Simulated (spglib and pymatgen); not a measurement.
The cell below is in an arbitrary setting: basis, origin, orientation and order of atoms are not standard.

```yaml
crystal:
  lattice:
    - [-4.31136, 0.00000, 6.88346]
    - [-6.46704, 3.73375, 0.00000]
    - [-2.15568, -3.73375, 6.88346]
  atoms:
    - { symbol: Al, position: [0.57190, 0.36039, 0.18576] }
    - { symbol: Ge, position: [0.83114, 0.89744, 0.05614] }
    - { symbol: Ge, position: [0.80134, 0.74567, 0.57104] }
    - { symbol: Mg, position: [0.03426, 0.29588, 0.45458] }
    - { symbol: Y, position: [0.32434, 0.31750, 0.80954] }
```

Problem. Determine the space group and list the independent atoms.

Solution. Trigonal, point group 3m, Pearson symbol hP5; the primitive cell holds 5 atoms. Sites, in one of the equivalent choices of origin:

Space group P3m1 (No. 156); a = 4.311 Å, b = 4.311 Å, c = 6.883 Å, α = 90.00°, β = 90.00°, γ = 120.00°

| atom | site | symmetry | x | y | z |
|---|---|---|---|---|---|
| Y | 1a | 3m. | 0.0000 | 0.0000 | 0.0059 |
| Mg | 1c | 3m. | 0.6667 | 0.3333 | 0.3608 |
| Al | 1b | 3m. | 0.3333 | 0.6667 | 0.6297 |
| Ge | 1b | 3m. | 0.3333 | 0.6667 | 0.2444 |
| Ge | 1c | 3m. | 0.6667 | 0.3333 | 0.7593 |

The structure is the DFT-relaxed one (GGA, GGA+U or r2SCAN) of Materials Project entry mp-1215910. (spglib and pymatgen; tolerance 0.01 Å.)
